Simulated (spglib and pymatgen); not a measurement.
Space group I4/mmm (No. 139); a = 6.6951 Å, b = 6.6951 Å, c = 5.4152 Å, α = 90.00°, β = 90.00°, γ = 90.00°

| atom | site | symmetry | x | y | z |
|---|---|---|---|---|---|
| Er | 2a | 4/mmm | 0.0000 | 0.0000 | 0.0000 |
| Ti | 4d | -4m2 | 0.0000 | 0.5000 | 0.2500 |
| Ga | 8h | m.2m | 0.3030 | 0.3030 | 0.0000 |

The cell is strained by +2 % along [100]; perpendicular directions and fractional coordinates are kept.

Problem. Give the symmetry of the changed crystal and its independent sites.

Solution. Orthorhombic, point group mmm (order 8, from 16), Pearson symbol oI14. (No energy is implied.) Sites in one of the equivalent settings:

Space group Immm (No. 71); a = 5.4152 Å, b = 6.6952 Å, c = 6.8291 Å, α = 90.00°, β = 90.00°, γ = 90.00°

```csv
atom,site,symmetry,x,y,z
Er,2a,mmm,0.0000,0.0000,0.0000
Ti,4f,2mm,0.2500,0.0000,0.5000
Ga,8l,m..,0.0000,0.3030,0.3030
```

Coordinates from mp-11435 of the Materials Project (computed, not measured). (spglib and pymatgen; tolerance 0.01 Å.)
